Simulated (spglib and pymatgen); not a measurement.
Space group P6/mmm (No. 191); a = b = 5.453 Å, c = 4.361 Å, α = β = 90.00°, γ = 120.00°

```tsv
atom	site	symmetry	x	y	z
Sr	1a	6/mmm	0.0000	0.0000	0.0000
Pt	3g	mmm	0.5000	0.5000	0.5000
Pt	2c	-6m2	0.3333	0.6667	0.0000
```

In a 2×2×2 supercell of the conventional cell, repeated periodically, the Sr atom at (0.0000, 0.0000, 0.0000) of the first cell is removed; no atom relaxes.

Task: What space group results, and how do the sites split?

Result: Hexagonal, point group 6/mmm (order 24, from 24), Pearson symbol hP47. (No energy is implied.) Sites in one of the equivalent settings:

Space group P6/mmm (No. 191); a = b = 10.906 Å, c = 8.723 Å, α = β = 90.00°, γ = 120.00°

```tsv
atom	site	symmetry	x	y	z
Sr	1b	6/mmm	0.0000	0.0000	0.5000
Sr	3f	mmm	0.0000	0.5000	0.0000
Sr	3g	mmm	0.5000	0.5000	0.5000
Pt	12n	..m	0.2500	0.2500	0.2500
Pt	12o	.m.	0.2500	0.5000	0.2500
Pt	6l	mm2	0.1667	0.3333	0.0000
Pt	6m	mm2	0.1667	0.3333	0.5000
Pt	2c	-6m2	0.3333	0.6667	0.0000
Pt	2d	-6m2	0.3333	0.6667	0.5000
```

The structure is the DFT-relaxed one (GGA, GGA+U or r2SCAN) of Materials Project entry mp-570832. By spglib and pymatgen, symprec 0.01 Å.
